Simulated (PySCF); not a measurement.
Gas-phase reaction: C2H5OH + 4 C3H4 (allene) → 3 C4H6 (butadiene) + CH3CHO (ethanal)

Method: PySCF energies plus ideal-gas RRHO corrections (1 bar). 'Table' is the NASA 1993 thermochemical table (part measured, part estimated). † marks an energy on the PBE0/def2-TZVP geometry and frequencies; other levels use their own. 6-31G* has spherical d functions here. All species are closed-shell singlets. B3LYP is the form with VWN-RPA correlation.

Levels: a) B3LYP/6-31G*; b) PBE/def2-TZVP†; c) BLYP/def2-TZVP†.

Problem. Order the levels by the distance of their ΔH°(298 K) from the table for this reaction, closest first.

Solution. a (+12 kJ), b (+43 kJ), c (+68 kJ)

The table gives -365 kJ. The order holds for this reaction alone, and for the 1993 entries, some of which have been revised since.
